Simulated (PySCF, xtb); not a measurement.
GeH₈N₂Si, SMILES N[SiH2][NH][GeH3]. The values are those of a single conformer.

Harmonic wavenumbers (cm⁻¹) from GFN2-xTB (xtb) at its own minimum, in rising order: 57, 105, 136, 195, 240, 401, 515, 532, 543, 578, 591, 643, 729, 772, 804, 818, 836, 853, 887, 924, 1142, 1528, 1933, 2011, 2063, 2177, 2210, 3441, 3473, 3518.

Q: What does B3LYP-D3(BJ)/def2-SVP in PySCF 2.14.0 give at its own minimum? (The exact figures need the calculation; the answer reports its results.)

A: 49, 57, 170, 197, 293, 358, 424, 539, 592, 636, 674, 769, 830, 845, 868, 876, 897, 939, 968, 987, 1189, 1536, 2097, 2118, 2150, 2181, 2197, 3569, 3570, 3667. Paired by order, the mean absolute difference is 66 cm⁻¹ and the zero-point energies are 49.5 and 51.8 kcal/mol.
